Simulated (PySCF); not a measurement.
Gas-phase reaction: Ga2H6 + 4 GaF → 2 F2 + 6 GaH

Energies from PySCF, thermal terms from the rigid-rotor harmonic-oscillator model, ideal gas at 1 bar. † marks an energy on the PBE0/def2-TZVP geometry and frequencies; other levels use their own. CCSD(T) freezes the core. All species are closed-shell singlets. B3LYP is the form with VWN-RPA correlation. Ga: all electrons, no relativistic terms. Ga2H6, GaH: computed as isolated molecules; such fragments, hydroxides, amides, oligomers or adducts are transient or little studied in the gas. CCSD(T) isn't extrapolated to the basis-set limit; its ΔH°(298 K) is 1988.6 kJ in def2-SVP and 2042.0 kJ in def2-TZVPP. The harmonic model lacks anharmonicity and excited electronic states, which grow with temperature; levels with a mode under 35 cm⁻¹ are left out.

ΔH° and ΔS° at 298 K: B3LYP/def2-TZVP† 1977 kJ, 394 J/K; CCSD(T)/def2-SVP† 1989 kJ, 394 J/K; PBE/def2-SVP 1973 kJ, 395 J/K; PBE/def2-TZVP† 1983 kJ, 394 J/K; PBE0/def2-QZVP† 2046 kJ, 394 J/K.

Problem. With the heat capacities included, give log10 K (1 bar) at 500, 1000, 1600, 1800, 2000 K from B3LYP/def2-TZVP†, CCSD(T)/def2-SVP†, PBE/def2-SVP, PBE/def2-TZVP†, PBE0/def2-QZVP†.

Solution. 
| T (K) | B3LYP/def2-TZVP† | CCSD(T)/def2-SVP† | PBE/def2-SVP | PBE/def2-TZVP† | PBE0/def2-QZVP† |
|---|---|---|---|---|---|
| 500 | -185.9 | -187.1 | -185.4 | -186.5 | -193.1 |
| 1000 | -82.7 | -83.3 | -82.4 | -83.0 | -86.3 |
| 1600 | -44.2 | -44.6 | -44.0 | -44.4 | -46.5 |
| 1800 | -37.2 | -37.5 | -37.0 | -37.3 | -39.2 |
| 2000 | -31.5 | -31.8 | -31.3 | -31.7 | -33.3 |
